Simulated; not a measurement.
Input (B3LYP-D3(BJ)/def2-TZVP):

Input for the program:
```yaml
crystal:
  periodic: [false, false, false]
  atoms:
    - {symbol: C, position_ang: [-0.69800079, 1.87834483, -0.36125156]}
    - {symbol: Ge, position_ang: [0.04386106, 0.26239521, 0.36093697]}
    - {symbol: C, position_ang: [1.71026331, -0.32133359, -0.58032565]}
    - {symbol: C, position_ang: [-1.27573316, -1.23538186, 0.38941461]}
    - {symbol: Cl, position_ang: [0.59922330, 0.67638583, 2.37266350]}
    - {symbol: H, position_ang: [-1.24283003, 1.89241643, -1.28741313]}
    - {symbol: H, position_ang: [-0.59586279, 2.82796392, 0.13169211]}
    - {symbol: H, position_ang: [2.12094884, -1.19675856, -0.08654494]}
    - {symbol: H, position_ang: [1.49359748, -0.56955815, -1.61392808]}
    - {symbol: H, position_ang: [2.45268618, 0.47019967, -0.55906679]}
    - {symbol: H, position_ang: [-1.61416360, -1.46007140, -0.61673331]}
    - {symbol: H, position_ang: [-2.13671481, -0.97100515, 0.99546703]}
    - {symbol: H, position_ang: [-0.81642048, -2.12484870, 0.81025028]}
basis:
  gaussian:
    orbitals: def2-TZVP
hamiltonian:
  xc: b3lyp
  dispersion: d3bj
magnetization: {spin_polarized: true, initial_magnetization: 1}
relax: {f_tol: 0.002, max_steps: 150}
```

Output:

```
Functional definition: B3LYP
integrals: 0.19 GiB planned
1544 factors; their error is unknown
0.30 GiB of the device are held for the grids
1.55 GiB of device memory are held for the factors and their scratch space
mean field: 1.51 GiB planned
mean field evaluation 1: about -72271.1019 eV, gradient 5.9e1 eV
mean field evaluation 2: about -72263.7725 eV, gradient 6.8e1 eV
mean field evaluation 4: about -72285.8962 eV, gradient 2.9e0 eV
mean field evaluation 8: about -72285.9259 eV, gradient 4.5e-2 eV
mean field evaluation 16: about -72286.1484 eV, gradient 8.0e-5 eV
mean field -72286.14844904 eV, -2656.4669581910 hartree, gradient 3.8e-5 eV, S^2 0.754018; 0 other end points of the search recorded, 0 dependent functions left out
the calculation of the forces begins
reference -72286.14876292 eV, -2656.4669697260 hartree; 38, 37 occupied and 188, 189 virtual orbitals, 1544 factors
relax step   1: F+E_penalty+E_count = -72286.69266981 eV  Δ(F+E_penalty+E_count) = +0.000e0 eV  max|allowed force component| = 1.213e0 eV/Å  Δτ_max = 0.0000 Å  (31 SCF iters, accepted)
these checks for a lower state are left out or cut short: starts, cluster_reference, orbital_swaps, neighbouring_geometries, increment
integrals: 0.19 GiB planned
1544 factors; their error is unknown
0.30 GiB of the device are held for the grids
1.55 GiB of device memory are held for the factors and their scratch space
mean field: 1.51 GiB planned
mean field -72286.20666484 eV, -2656.4690975824 hartree, gradient 1.7e-5 eV, S^2 0.754036; 0 other end points of the search recorded, 0 dependent functions left out
the calculation of the forces begins
reference -72286.20697789 eV, -2656.4691090865 hartree; 38, 37 occupied and 188, 189 virtual orbitals, 1544 factors
relax step   2: F+E_penalty+E_count = -72286.75209307 eV  Δ(F+E_penalty+E_count) = -5.942e-2 eV  max|allowed force component| = 3.637e-1 eV/Å  Δτ_max = 0.0435 Å  (33 SCF iters, accepted)
these checks for a lower state are left out or cut short: starts, cluster_reference, orbital_swaps, neighbouring_geometries, increment
integrals: 0.19 GiB planned
1544 factors; their error is unknown
0.30 GiB of the device are held for the grids
1.55 GiB of device memory are held for the factors and their scratch space
mean field: 1.51 GiB planned
mean field evaluation 32: about -72286.2111 eV, gradient 1.3e-5 eV
mean field -72286.21109077 eV, -2656.4692602320 hartree, gradient 1.3e-5 eV, S^2 0.754041; 0 other end points of the search recorded, 0 dependent functions left out
the calculation of the forces begins
reference -72286.21140340 eV, -2656.4692717211 hartree; 38, 37 occupied and 188, 189 virtual orbitals, 1544 factors
relax step   3: F+E_penalty+E_count = -72286.75731601 eV  Δ(F+E_penalty+E_count) = -5.223e-3 eV  max|allowed force component| = 7.273e-2 eV/Å  Δτ_max = 0.0350 Å  (35 SCF iters, accepted)
these checks for a lower state are left out or cut short: starts, cluster_reference, orbital_swaps, neighbouring_geometries, increment
integrals: 0.19 GiB planned
1544 factors; their error is unknown
0.30 GiB of the device are held for the grids
1.55 GiB of device memory are held for the factors and their scratch space
mean field: 1.51 GiB planned
mean field -72286.21192250 eV, -2656.4692907975 hartree, gradient 1.7e-5 eV, S^2 0.754032; 0 other end points of the search recorded, 0 dependent functions left out
the calculation of the forces begins
reference -72286.21223560 eV, -2656.4693023040 hartree; 38, 37 occupied and 188, 189 virtual orbitals, 1544 factors
relax step   4: F+E_penalty+E_count = -72286.75765950 eV  Δ(F+E_penalty+E_count) = -3.435e-4 eV  max|allowed force component| = 5.622e-2 eV/Å  Δτ_max = 0.0199 Å  (33 SCF iters, accepted)
these checks for a lower state are left out or cut short: starts, cluster_reference, orbital_swaps, neighbouring_geometries, increment
integrals: 0.19 GiB planned
1544 factors; their error is unknown
[...]
1544 factors; their error is unknown
0.30 GiB of the device are held for the grids
1.55 GiB of device memory are held for the factors and their scratch space
mean field: 1.51 GiB planned
mean field -72286.22943762 eV, -2656.4699344665 hartree, gradient 2.1e-5 eV, S^2 0.753969; 0 other end points of the search recorded, 0 dependent functions left out
the calculation of the forces begins
reference -72286.22974736 eV, -2656.4699458490 hartree; 38, 37 occupied and 188, 189 virtual orbitals, 1544 factors
relax step  28: F+E_penalty+E_count = -72286.77531444 eV  Δ(F+E_penalty+E_count) = -3.088e-4 eV  max|allowed force component| = 7.214e-2 eV/Å  Δτ_max = 0.0488 Å  (33 SCF iters, accepted)
these checks for a lower state are left out or cut short: starts, cluster_reference, orbital_swaps, neighbouring_geometries, increment
integrals: 0.19 GiB planned
1544 factors; their error is unknown
0.30 GiB of the device are held for the grids
1.55 GiB of device memory are held for the factors and their scratch space
mean field: 1.50 GiB planned
mean field -72286.22958599 eV, -2656.4699399188 hartree, gradient 1.7e-5 eV, S^2 0.753967; 0 other end points of the search recorded, 0 dependent functions left out
the calculation of the forces begins
reference -72286.22989559 eV, -2656.4699512966 hartree; 38, 37 occupied and 188, 189 virtual orbitals, 1544 factors
relax step  29: F+E_penalty+E_count = -72286.77555353 eV  Δ(F+E_penalty+E_count) = -2.391e-4 eV  max|allowed force component| = 6.437e-2 eV/Å  Δτ_max = 0.0283 Å  (33 SCF iters, accepted)
these checks for a lower state are left out or cut short: starts, cluster_reference, orbital_swaps, neighbouring_geometries, increment
integrals: 0.19 GiB planned
1544 factors; their error is unknown
0.30 GiB of the device are held for the grids
1.55 GiB of device memory are held for the factors and their scratch space
mean field: 1.50 GiB planned
mean field -72286.22975076 eV, -2656.4699459742 hartree, gradient 1.6e-5 eV, S^2 0.753964; 0 other end points of the search recorded, 0 dependent functions left out
the calculation of the forces begins
reference -72286.23006029 eV, -2656.4699573491 hartree; 38, 37 occupied and 188, 189 virtual orbitals, 1544 factors
relax step  30: F+E_penalty+E_count = -72286.77571935 eV  Δ(F+E_penalty+E_count) = -1.658e-4 eV  max|allowed force component| = 3.220e-2 eV/Å  Δτ_max = 0.0204 Å  (34 SCF iters, accepted)
these checks for a lower state are left out or cut short: starts, cluster_reference, orbital_swaps, neighbouring_geometries, increment
integrals: 0.19 GiB planned
1544 factors; their error is unknown
0.30 GiB of the device are held for the grids
1.55 GiB of device memory are held for the factors and their scratch space
mean field: 1.50 GiB planned
mean field evaluation 224: about -72286.2295 eV, gradient 2.7e-1 eV
mean field -72286.22967493 eV, -2656.4699431874 hartree, gradient 2.1e-5 eV, S^2 0.753954; 0 other end points of the search recorded, 0 dependent functions left out
the calculation of the forces begins
reference -72286.22998430 eV, -2656.4699545564 hartree; 38, 37 occupied and 188, 189 virtual orbitals, 1544 factors
relax step  31: F+E_penalty+E_count = -72286.77568766 eV  Δ(F+E_penalty+E_count) = +3.168e-5 eV  max|allowed force component| = 3.159e-2 eV/Å  Δτ_max = 0.0461 Å  (32 SCF iters, rejected (line search))
these checks for a lower state are left out or cut short: starts, cluster_reference, orbital_swaps, neighbouring_geometries, increment
integrals: 0.19 GiB planned
1544 factors; their error is unknown
0.30 GiB of the device are held for the grids
1.55 GiB of device memory are held for the factors and their scratch space
mean field: 1.51 GiB planned
mean field -72286.22989496 eV, -2656.4699512733 hartree, gradient 1.6e-5 eV, S^2 0.753961; 0 other end points of the search recorded, 0 dependent functions left out
the calculation of the forces begins
reference -72286.23020436 eV, -2656.4699626436 hartree; 38, 37 occupied and 188, 189 virtual orbitals, 1544 factors
relax step  32: F+E_penalty+E_count = -72286.77583812 eV  Δ(F+E_penalty+E_count) = -1.188e-4 eV  max|allowed force component| = 9.827e-3 eV/Å  Δτ_max = 0.0229 Å  (33 SCF iters, accepted)
these checks for a lower state are left out or cut short: starts, cluster_reference, orbital_swaps, neighbouring_geometries, increment
integrals: 0.19 GiB planned
1544 factors; their error is unknown
0.30 GiB of the device are held for the grids
1.55 GiB of device memory are held for the factors and their scratch space
mean field: 1.51 GiB planned
mean field -72286.22995167 eV, -2656.4699533574 hartree, gradient 1.7e-5 eV, S^2 0.753960; 0 other end points of the search recorded, 0 dependent functions left out
the calculation of the forces begins
reference -72286.23026100 eV, -2656.4699647249 hartree; 38, 37 occupied and 188, 189 virtual orbitals, 1544 factors
relax step  33: F+E_penalty+E_count = -72286.77589600 eV  Δ(F+E_penalty+E_count) = -5.788e-5 eV  max|allowed force component| = 1.243e-2 eV/Å  Δτ_max = 0.0292 Å  (33 SCF iters, accepted)
these checks for a lower state are left out or cut short: starts, cluster_reference, orbital_swaps, neighbouring_geometries, increment
integrals: 0.19 GiB planned
1544 factors; their error is unknown
0.30 GiB of the device are held for the grids
1.55 GiB of device memory are held for the factors and their scratch space
mean field: 1.51 GiB planned
mean field -72286.22994087 eV, -2656.4699529606 hartree, gradient 1.6e-5 eV, S^2 0.753957; 0 other end points of the search recorded, 0 dependent functions left out
the calculation of the forces begins
reference -72286.23025016 eV, -2656.4699643266 hartree; 38, 37 occupied and 188, 189 virtual orbitals, 1544 factors
relax step  34: F+E_penalty+E_count = -72286.77590681 eV  Δ(F+E_penalty+E_count) = -1.081e-5 eV  max|allowed force component| = 7.711e-3 eV/Å  Δτ_max = 0.0123 Å  (34 SCF iters, accepted)
these checks for a lower state are left out or cut short: starts, cluster_reference, orbital_swaps, neighbouring_geometries, increment
integrals: 0.19 GiB planned
1544 factors; their error is unknown
0.30 GiB of the device are held for the grids
1.55 GiB of device memory are held for the factors and their scratch space
mean field: 1.51 GiB planned
mean field -72286.22994948 eV, -2656.4699532768 hartree, gradient 1.4e-5 eV, S^2 0.753959; 0 other end points of the search recorded, 0 dependent functions left out
the calculation of the forces begins
reference -72286.23025878 eV, -2656.4699646436 hartree; 38, 37 occupied and 188, 189 virtual orbitals, 1544 factors
relax step  35: F+E_penalty+E_count = -72286.77591186 eV  Δ(F+E_penalty+E_count) = -5.046e-6 eV  max|allowed force component| = 2.150e-3 eV/Å  Δτ_max = 0.0072 Å  (27 SCF iters, accepted)
these checks for a lower state are left out or cut short: starts, cluster_reference, orbital_swaps, neighbouring_geometries, increment
integrals: 0.19 GiB planned
1544 factors; their error is unknown
0.30 GiB of the device are held for the grids
1.55 GiB of device memory are held for the factors and their scratch space
mean field: 1.51 GiB planned
mean field evaluation 256: about -72286.0058 eV, gradient 2.7e-1 eV
mean field -72286.22994941 eV, -2656.4699532742 hartree, gradient 1.2e-5 eV, S^2 0.753959; 0 other end points of the search recorded, 0 dependent functions left out
the calculation of the forces begins
reference -72286.23025871 eV, -2656.4699646409 hartree; 38, 37 occupied and 188, 189 virtual orbitals, 1544 factors
relax step  36: F+E_penalty+E_count = -72286.77591255 eV  Δ(F+E_penalty+E_count) = -6.882e-7 eV  max|allowed force component| = 5.425e-4 eV/Å  Δτ_max = 0.0009 Å  (25 SCF iters, accepted)
integrals: 0.19 GiB planned
1544 factors; their error is unknown
0.30 GiB of the device are held for the grids
1.55 GiB of device memory are held for the factors and their scratch space
mean field: 1.51 GiB planned
mean field -72286.22994941 eV, -2656.4699532742 hartree, gradient 1.2e-5 eV, S^2 0.753959; 1 other end points of the search recorded, 0 dependent functions left out
the calculation of the forces begins
reference -72286.23025871 eV, -2656.4699646409 hartree; 38, 37 occupied and 188, 189 virtual orbitals, 1544 factors
Total energy: -72286.77622185 eV, -2656.4900284162 hartree
Atom 0 at    -0.701419     1.833204    -0.389973 Å, force    -0.000543     0.000215    -0.000352 eV/Å
Atom 1 at     0.028036     0.197192     0.312947 Å, force     0.000427     0.000253     0.000481 eV/Å
Atom 2 at     1.736408    -0.263674    -0.516199 Å, force     0.000069    -0.000162    -0.000046 eV/Å
Atom 3 at    -1.279722    -1.254729     0.308718 Å, force    -0.000469    -0.000358     0.000003 eV/Å
Atom 4 at     0.484505     0.578614     2.441021 Å, force    -0.000028    -0.000072    -0.000310 eV/Å
Atom 5 at    -1.757933     2.063917    -0.324724 Å, force     0.000388    -0.000107     0.000142 eV/Å
Atom 6 at    -0.069092     2.617881    -0.787636 Å, force    -0.000062     0.000032     0.000064 eV/Å
Atom 7 at     2.164508    -1.134276    -0.021338 Å, force    -0.000146     0.000010     0.000139 eV/Å
Atom 8 at     1.590205    -0.488892    -1.573338 Å, force     0.000160     0.000025     0.000056 eV/Å
Atom 9 at     2.430111     0.570750    -0.422659 Å, force     0.000040     0.000058    -0.000130 eV/Å
Atom 10 at    -1.541601    -1.519254    -0.716506 Å, force     0.000045     0.000122     0.000023 eV/Å
Atom 11 at    -2.179904    -0.943474     0.836963 Å, force     0.000128    -0.000011     0.000038 eV/Å
Atom 12 at    -0.863248    -2.128510     0.807884 Å, force    -0.000010    -0.000005    -0.000108 eV/Å
Dipole moment:    -0.113772    -0.117401    -0.557132 e Å
```

It need not be the lowest isomer of its formula.
